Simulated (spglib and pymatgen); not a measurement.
Space group C2/m (No. 12); a = 9.447 Å, b = 5.927 Å, c = 4.263 Å, α = 90.00°, β = 91.09°, γ = 90.00°

```csv
atom,site,symmetry,x,y,z
K,4i,m,0.3489,0.0000,0.2801
Pd,2a,2/m,0.0000,0.0000,0.0000
F,8j,1,0.1082,0.2387,0.2217
```

**Question.** With the formal charges K +1, Pd +2, F -1, give the electrostatic site potentials and the Ewald energy per formula unit.

**Answer.** Ewald energy -50.87 eV per K2PdF4 (-4908 kJ/mol). Potentials: K (4i) -9.92 V, Pd (2a) -19.66 V, F (8j) 10.64 V (zero of potential: the cell average). This is the point-charge term alone, without repulsion, polarisation or covalency.

Structure: Materials Project mp-28163, relaxed with DFT. Analysis: spglib and pymatgen, 0.01 Å.
